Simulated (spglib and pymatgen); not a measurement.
Space group Pm-3m (No. 221); a = b = c = 2.8116 Å, α = β = γ = 90.00°

```json
[
 {"atom": "Be", "site": "1a", "symmetry": "m-3m", "x": "0.0000", "y": "0.0000", "z": "0.0000"},
 {"atom": "Pd", "site": "1b", "symmetry": "m-3m", "x": "0.5000", "y": "0.5000", "z": "0.5000"}
]
```

**Question.** What layers does a cut along (001) meet, and what is the surface unit cell?

**Answer.** Surface mesh 2.812 Å × 2.812 Å, angle 90.0°, area 7.91 Å². The stacking repeats (up to a lateral shift) every 2.812 Å. Layers (atoms within 0.1 Å grouped), per mesh:

| layer | height (Å) | atoms | gap to next (Å) |
|---|---|---|---|
| 1 | 0.00 | Be | 1.41 |
| 2 | 1.41 | Pd | 1.41 |

Coordinates from mp-11274 of the Materials Project (computed, not measured). (spglib and pymatgen; tolerance 0.01 Å.)
